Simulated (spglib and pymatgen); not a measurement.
# Eu5Ta4O15 structure problem

```yaml
crystal:
  lattice:
    - [5.70212, 0.00000, 0.00000]
    - [-2.85106, 4.93818, 0.00000]
    - [0.00000, 0.00000, 11.53694]
  atoms:
    - { symbol: Eu, position: [0.00000, 0.00000, 0.00000] }
    - { symbol: Eu, position: [0.66667, 0.33333, 0.23100] }
    - { symbol: Eu, position: [0.33333, 0.66667, 0.76900] }
    - { symbol: Eu, position: [0.66667, 0.33333, 0.56140] }
    - { symbol: Eu, position: [0.33333, 0.66667, 0.43860] }
    - { symbol: Ta, position: [0.66667, 0.33333, 0.89550] }
    - { symbol: Ta, position: [0.33333, 0.66667, 0.10450] }
    - { symbol: Ta, position: [0.00000, 0.00000, 0.68050] }
    - { symbol: Ta, position: [0.00000, 0.00000, 0.31950] }
    - { symbol: O, position: [0.50000, 0.00000, 0.00000] }
    - { symbol: O, position: [0.00000, 0.50000, 0.00000] }
    - { symbol: O, position: [0.50000, 0.50000, 0.00000] }
    - { symbol: O, position: [0.32950, 0.16475, 0.80260] }
    - { symbol: O, position: [0.67050, 0.83525, 0.19740] }
    - { symbol: O, position: [0.83525, 0.16475, 0.80260] }
    - { symbol: O, position: [0.16475, 0.83525, 0.19740] }
    - { symbol: O, position: [0.83525, 0.67050, 0.80260] }
    - { symbol: O, position: [0.16475, 0.32950, 0.19740] }
    - { symbol: O, position: [0.34070, 0.17035, 0.39570] }
    - { symbol: O, position: [0.65930, 0.82965, 0.60430] }
    - { symbol: O, position: [0.82965, 0.17035, 0.39570] }
    - { symbol: O, position: [0.17035, 0.82965, 0.60430] }
    - { symbol: O, position: [0.82965, 0.65930, 0.39570] }
    - { symbol: O, position: [0.17035, 0.34070, 0.60430] }
```

Task: Give the reciprocal lattice vectors (with 2π) and the volume of the Brillouin zone.

Result: rows in 1/Å:
```
1.1019  0.6362  0.0000
0.0000  1.2724  0.0000
0.0000  0.0000  0.5446
```

Zone volume 0.7636 Å⁻³.

Task: Reduce the Γ-centred 12×12×4 Monkhorst–Pack mesh by symmetry and time reversal: how many points are left?

Result: 69 of 576.

The structure is the DFT-relaxed one (GGA, GGA+U or r2SCAN) of Materials Project entry mp-1192440. By spglib and pymatgen, symprec 0.01 Å.
